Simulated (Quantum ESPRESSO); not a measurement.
# 2H-WSe2 on 2H-MoS2, AA' stacking, stepped through the field along the normal, part 2 of 4

Wanted: a table for 2H-WSe2 on 2H-MoS2, AA' stacking against the field along the normal, and what can be fitted to it.

Quantum ESPRESSO 7.5; plane-wave DFT, PBE, GBRV ultrasoft pseudopotentials.

So far. Step 2 (Relaxing cell and ions of the reference):  The last row is no step: it is a fresh SCF in the final cell with a new plane-wave basis, +1 meV from the row before.

### Step 3. Ground state, 0 V/Å

The self-consistent run of this member.

Level of this step: plane-wave DFT, PBE, GBRV ultrasoft pseudopotentials (Quantum ESPRESSO 7.5).

m0.scf.in reads:

```
&control
  prefix = 'm0.scf'
  outdir = './out'
  pseudo_dir = './pseudo'
  calculation = 'scf'
  tprnfor = .true.
  tefield = .true.
  dipfield = .true.
/
&system
  ibrav = 0
  nat = 6
  ntyp = 4
  ecutwfc = 40
  ecutrho = 200
  occupations = 'smearing'
  smearing = 'fd'
  degauss = 0.002
  edir = 3
  emaxpos = 0.97
  eopreg = 0.04
  eamp = 0.0
  nbnd = 32
/
&electrons
  conv_thr = 1e-09
  mixing_beta = 0.4
  electron_maxstep = 120
  mixing_mode = 'plain'
/
ATOMIC_SPECIES
  S   32.0600  s_pbe_v1.4.uspp.F.UPF
  Mo  95.9500  mo_pbe_v1.uspp.F.UPF
  Se  78.9710  se_pbe_v1.uspp.F.UPF
  W   183.8400  w_pbe_v1.2.uspp.F.UPF
CELL_PARAMETERS angstrom
  3.21855127900000 0.00000000000000 0.00000000000000
  -1.60927563900000 2.78734717100000 0.00000000000000
  0.00000000000000 0.00000000000000 27.20294567200000
ATOMIC_POSITIONS crystal
  S   0.333333333300 0.666666666700 0.323514933100
  Mo  0.000000000000 0.000000000000 0.380304162700
  S   0.333333333300 0.666666666700 0.437078209400
  Se  0.000000000000 0.000000000000 0.548018100900
  W   0.333333333300 0.666666666700 0.610915664800
  Se  0.000000000000 0.000000000000 0.673825264000
K_POINTS automatic
  12 12 1 0 0 0
```

Launch:

```bash
> OMP_NUM_THREADS=1 mpirun -n 4 pw.x -nk 4 -in m0.scf.in > m0.scf.out
```

The log of the run:

```text
[banner, memory and clock lines left out]
Program PWSCF v.7.5 starts
[citation notice left out]

[...]
bravais-lattice index     =            0
     lattice parameter (alat)  =       6.0822  a.u.
     unit-cell volume          =    1646.8879 (a.u.)^3
     number of atoms/cell      =            6
     number of atomic types    =            4
     number of electrons       =        52.00
     number of Kohn-Sham states=           32
     kinetic-energy cutoff     =      40.0000  Ry
     charge density cutoff     =     200.0000  Ry
     scf convergence threshold =      1.0E-09
     mixing beta               =       0.4000
     number of iterations used =            8  plain     mixing
     Exchange-correlation= SLA  PW   PBE  PBE
                           (   1   4   3   4   0   0   0)

[...]
PseudoPot. # 1 for S  read from file:
     ./pseudo/s_pbe_v1.4.uspp.F.UPF
     Pseudo is Ultrasoft + core correction, Zval =  6.0
     Generated by new atomic code, or converted to UPF format
     Using radial grid of  907 points,  6 beta functions with:
                l(1) =   0
                l(2) =   0
                l(3) =   1
                l(4) =   1
                l(5) =   2
                l(6) =   2
     Q(r) pseudized with  8 coefficients,  rinner =    1.300   1.300   1.300
                                                       1.300   1.300

     PseudoPot. # 2 for Mo read from file:
     ./pseudo/mo_pbe_v1.uspp.F.UPF
     Pseudo is Ultrasoft + core correction, Zval = 14.0
     Generated by new atomic code, or converted to UPF format
     Using radial grid of  889 points,  6 beta functions with:
                l(1) =   0
                l(2) =   0
                l(3) =   1
                l(4) =   1
                l(5) =   2
                l(6) =   2
     Q(r) pseudized with  6 coefficients,  rinner =    1.000   1.000   1.000
                                                       1.000   1.000

     PseudoPot. # 3 for Se read from file:
     ./pseudo/se_pbe_v1.uspp.F.UPF
     Pseudo is Ultrasoft + core correction, Zval =  6.0
     Generated by new atomic code, or converted to UPF format
     Using radial grid of  877 points,  6 beta functions with:
                l(1) =   0
                l(2) =   0
                l(3) =   1
                l(4) =   1
                l(5) =   2
                l(6) =   2
     Q(r) pseudized with  8 coefficients,  rinner =    1.300   1.300   1.300
                                                       1.300   1.300

     PseudoPot. # 4 for W  read from file:
     ./pseudo/w_pbe_v1.2.uspp.F.UPF
     Pseudo is Ultrasoft + core correction, Zval = 14.0
     Generated by new atomic code, or converted to UPF format
     Using radial grid of  923 points,  8 beta functions with:
                l(1) =   0
                l(2) =   0
                l(3) =   0
                l(4) =   1
                l(5) =   1
                l(6) =   2
                l(7) =   2
                l(8) =   3
     Q(r) pseudized with  6 coefficients,  rinner =    1.350   1.350   1.350
                                                       1.350   1.350   1.350
                                                       1.350

     atomic species   valence    mass     pseudopotential
     S                 6.00    32.06000     S ( 1.00)
     Mo               14.00    95.95000     Mo( 1.00)
     Se                6.00    78.97100     Se( 1.00)
     W                14.00   183.84000     W ( 1.00)

     No symmetry found

[...]
number of k points=    74  Fermi-Dirac smearing, width (Ry)=  0.0020
[...]
Dense  grid:    78801 G-vectors     FFT dimensions: (  27,  27, 240)

     Smooth grid:    56379 G-vectors     FFT dimensions: (  25,  25, 216)

     Initial potential from superposition of free atoms

     starting charge      51.8984, renormalised to      52.0000

     negative rho (up, down):  6.365E-02 0.000E+00

     Adding external electric field

     Computed dipole along edir(3) :
        Dipole                0.5900 Ry au,          1.4996 Debye
        Dipole field          0.0045 Ry au,

        Potential amp.       -0.4443 Ry
        Total length         49.3499 bohr

     Starting wfcs are   42 randomized atomic wfcs

     per-process dynamical memory:   131.2 Mb

     Self-consistent Calculation

     iteration #  1     ecut=    40.00 Ry     beta= 0.40
     Davidson diagonalization with overlap
     ethr =  1.00E-02,  avg # of iterations =  2.1

     negative rho (up, down):  6.623E-02 0.000E+00

     Adding external electric field

     Computed dipole along edir(3) :
        Dipole              -13.2849 Ry au,        -33.7668 Debye
        Dipole field         -0.1014 Ry au,

        Potential amp.       10.0051 Ry
        Total length         49.3499 bohr

     total energy              =    -416.24779111 Ry
     estimated scf accuracy    <      28.66281202 Ry

     iteration #  2     ecut=    40.00 Ry     beta= 0.40
[...]
negative rho (up, down):  6.326E-02 0.000E+00

[...]
Dipole                1.1949 Ry au,          3.0372 Debye
[...]
total energy              =    -372.84575323 Ry
     estimated scf accuracy    <    5107.87930662 Ry

     iteration #  3     ecut=    40.00 Ry     beta= 0.40
[...]
negative rho (up, down):  6.456E-02 0.000E+00

[...]
Dipole                1.1728 Ry au,          2.9808 Debye
[...]
total energy              =    -424.19836645 Ry
     estimated scf accuracy    <     791.32938501 Ry

     iteration #  4     ecut=    40.00 Ry     beta= 0.40
[...]
negative rho (up, down):  6.502E-02 0.000E+00

[...]
Dipole                0.7097 Ry au,          1.8039 Debye
[...]
total energy              =    -433.81710951 Ry
     estimated scf accuracy    <      17.35270490 Ry

     iteration #  5     ecut=    40.00 Ry     beta= 0.40
[...]
negative rho (up, down):  6.518E-02 0.000E+00

[...]
Dipole                0.7520 Ry au,          1.9115 Debye
[...]
total energy              =    -434.15421532 Ry
     estimated scf accuracy    <       0.46706555 Ry

     iteration #  6     ecut=    40.00 Ry     beta= 0.40
[...]
negative rho (up, down):  6.542E-02 0.000E+00

[...]
Dipole                0.7520 Ry au,          1.9114 Debye
[...]
total energy              =    -434.20408830 Ry
     estimated scf accuracy    <       0.12486869 Ry

[...]
iteration # 22     ecut=    40.00 Ry     beta= 0.40
[...]
negative rho (up, down):  6.673E-02 0.000E+00

[...]
Dipole                0.0148 Ry au,          0.0375 Debye
[...]
total energy              =    -434.18534143 Ry
     estimated scf accuracy    <       0.00000018 Ry

     iteration # 23     ecut=    40.00 Ry     beta= 0.40
[...]
negative rho (up, down):  6.672E-02 0.000E+00

[...]
Dipole                0.0148 Ry au,          0.0377 Debye
[...]
total energy              =    -434.18534145 Ry
     estimated scf accuracy    <       0.00000002 Ry

     iteration # 24     ecut=    40.00 Ry     beta= 0.40
[...]
negative rho (up, down):  6.672E-02 0.000E+00

[...]
Dipole                0.0148 Ry au,          0.0377 Debye
[...]
total energy              =    -434.18534145 Ry
     estimated scf accuracy    <          1.3E-09 Ry

     iteration # 25     ecut=    40.00 Ry     beta= 0.40
[...]
negative rho (up, down):  6.672E-02 0.000E+00

[...]
Dipole                0.0148 Ry au,          0.0375 Debye
[...]
End of self-consistent calculation

          k = 0.0000 0.0000 0.0000 (  6979 PWs)   bands (ev):

   -71.5274 -59.3170 -35.8156 -35.6103 -35.6103 -33.4268 -33.2647 -33.2647
   -12.6140 -12.4044 -11.4039 -11.0437  -4.3095  -3.7149  -1.1085  -1.1085
    -0.6228  -0.0091  -0.0091   0.3085   0.3085   0.5352   1.4872   1.4872
     1.5824   2.3033   4.2682   4.2682   4.5553   4.5553   5.6326   5.6329

          k = 0.0000 0.0962 0.0000 (  6997 PWs)   bands (ev):

   -71.5265 -59.3148 -35.8123 -35.6302 -35.6148 -33.4223 -33.2875 -33.2699
   -12.5031 -12.3042 -11.3429 -11.0040  -4.1808  -3.5893  -1.3261  -1.0062
    -0.8731  -0.1670  -0.1649  -0.0271   0.4206   0.6115   1.2930   1.4156
     1.5844   2.1771   4.1586   4.3518   4.4250   4.4609   5.2596   5.3883

[...]
the Fermi energy is     2.7752 ev

!    total energy              =    -434.18534145 Ry
     estimated scf accuracy    <          7.5E-10 Ry
     smearing contrib. (-TS)   =      -0.00000001 Ry
     internal energy E=F+TS    =    -434.18534145 Ry

     The total energy is F=E-TS. E is the sum of the following terms:
     one-electron contribution =   -3119.34179543 Ry
     hartree contribution      =    1565.29224754 Ry
     xc contribution           =    -137.06925103 Ry
     ewald contribution        =    1256.93345580 Ry
     electric field correction =       0.00000166 Ry

     convergence has been achieved in  25 iterations

     negative rho (up, down):  6.672E-02 0.000E+00

     Forces acting on atoms (cartesian axes, Ry/au):

     atom    1 type  1   force =    -0.00000001   -0.00000002   -0.00435415
     atom    2 type  2   force =     0.00000003   -0.00000002   -0.00273400
     atom    3 type  1   force =     0.00000001   -0.00000003   -0.00029516
     atom    4 type  3   force =     0.00000001    0.00000001   -0.00008115
     atom    5 type  4   force =     0.00000007    0.00000003    0.00232246
     atom    6 type  3   force =    -0.00000011    0.00000002    0.00514199

     Total force =     0.007639     Total SCF correction =     0.000086

[...]
```

Run time: 3.6 min. Hardware: 4 MPI ranks of Arm Neoverse V2, shared host; peak memory 1.1 GiB.

Read from the output:

```
free energy                          : -5907.3925 eV
Fermi energy                         : 2.775 eV
dipole along the normal              : 0.007807 e·Å
valence top, on the run's zero       : 2.444 eV
conduction bottom, on the run's zero : 3.106 eV
gap by band count                    : 0.6627 eV
```

### Step 4. Potential by pp.x, 0 V/Å

plot_num = 11 writes the bare and Hartree potential, from which vacuum levels or, in a crystal, the mean potential are read.

m0.pot.in reads:

```
&inputpp
  prefix = 'm0.scf'
  outdir = './out'
  filplot = 'm0.pot.dat'
  plot_num = 11
/
```

Launch:

```bash
> OMP_NUM_THREADS=1 mpirun -n 4 pp.x -in m0.pot.in > m0.pot.out
```

The log of the run:

```text
[banner, memory and clock lines left out]
Program POST-PROC v.7.5 starts

          URL

     ./out/m0.scf.save/

     IMPORTANT: XC functional enforced from input :
     Exchange-correlation= PBE
                           (   1   4   3   4   0   0   0)
     Any further DFT definition will be discarded
     Please, verify this is what you really want

     negative rho (up, down):  6.672E-02 0.000E+00

     Adding external electric field

     Computed dipole along edir(3) :
        Dipole                0.0148 Ry au,          0.0375 Debye
        Dipole field          0.0001 Ry au,

        Potential amp.       -0.0111 Ry
        Total length         49.3499 bohr

     Calling punch_plot, plot_num =  11

     Adding external electric field

     Computed dipole along edir(3) :
        Dipole                0.0148 Ry au,          0.0375 Debye
        Dipole field          0.0001 Ry au,

        Potential amp.       -0.0111 Ry
        Total length         49.3499 bohr

     Writing data to file  m0.pot.dat
     Message from routine chdens:
     namelist plot not found or invalid, exiting
```

Wall time 1.3 s (4 MPI ranks); peak memory 0.17 GiB.

This step gave:

* slope of the potential above: 5.51e-5 eV/Å
* upper vacuum line continued to the top atoms, over the valence top: 4.991 eV
* slope of the potential below: -2.72e-5 eV/Å
* lower vacuum line continued to the bottom atoms, over the valence top: 5.149 eV
* vacuum level at the upper face over the valence top of the mesh: 4.991 eV
* vacuum level at the lower face over the valence top of the mesh: 5.149 eV

The potential energy, planar mean oscillates, so the rows of the table below give means over windows of 1 Å about each position, cut where the curve ends. Its maxima inside the range that stand out by 2 % of the span (Å: eV): 9.5: -6.66, 11.2: -6.57, 13.4: 4.05, 15.8: -5.44, 17.6: -5.43. Its minima: 8.8: -13.7, 10.3: -27.2, 11.9: -13.7, 15.0: -17.3, 16.7: -11.8, 18.4: -17.2.

Electrostatic potential energy of an electron, with the sawtooth; zero at the highest filled level of the SCF mesh. The potential energy, planar mean by z; means over each step:

z (Å), potential energy, planar mean (eV) and a bar from the least value:
```
        0        5.1 ##############################
        1        5.1 ##############################
        2        5.1 ##############################
        3        5.1 ##############################
        4        5.1 ##############################
        5        5.1 ##############################
        6        5.1 ##############################
        7        4.9 ##############################
        8       -0.3 #######################
        9      -10.8 ##########
       10      -18.4 
       11      -12.7 #######
       12      -10.2 ##########
       13        2.6 ###########################
       14       -0.3 #######################
       15      -13.8 ######
       16       -8.0 #############
       17       -9.3 ############
       18      -12.1 ########
       19       -4.2 ##################
       20        4.4 #############################
       21        5.0 ##############################
       22        5.0 ##############################
       23        5.0 ##############################
       24        5.0 ##############################
       25        5.0 ##############################
       26        5.0 ##############################
       27        5.1 ##############################
```

[end of part 2 of 4]

[Logs are printed without paths, hosts, clocks, repeated set-up lines and the standing remarks that a program may print on its own settings, such as how far it seeks lower states.]

[Hosts, paths, dates, database ids (printed as entryN), source tags and the programs' standing remarks are cut or masked in the printed files.]

[Maps of the electrostatic potential energy from the unnamed code leave out the sawtooth potential of an applied field or a dipole correction, so their vacuum need not be flat; planar profiles and work functions include it.]
